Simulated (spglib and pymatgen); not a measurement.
This cell was written in a non-standard basis with a shifted origin.

```
Sr(AgSn)2
1.0
    6.84538    -9.41051     4.63377
    1.71567    -1.65148     6.25279
   -6.67965     4.80529    -9.44353
Ag Sn Sr
2 2 1
Cartesian
  1.37602  -1.95719   2.47662
  1.45888  -4.25980   0.07174
 -1.50047  -0.57320  -1.25385
 -2.34428  -0.83851  -5.64132
  5.69798  -8.63949   6.71746
```

Question: Determine the space group and list the independent atoms.

Answer: Tetragonal, point group 4/mmm, Pearson symbol tI10; the primitive cell holds 5 atoms. Sites, in one of the equivalent choices of origin:

Space group I4/mmm (No. 139); a = b = 4.710 Å, c = 11.606 Å, α = β = γ = 90.00°

| atom | site | symmetry | x | y | z |
|---|---|---|---|---|---|
| Sr | 2a | 4/mmm | 0.0000 | 0.0000 | 0.0000 |
| Ag | 4d | -4m2 | 0.0000 | 0.5000 | 0.2500 |
| Sn | 4e | 4mm | 0.0000 | 0.0000 | 0.3788 |

The structure is the DFT-relaxed one (GGA, GGA+U or r2SCAN) of Materials Project entry mp-7366. Worked out with spglib and pymatgen to 0.01 Å.
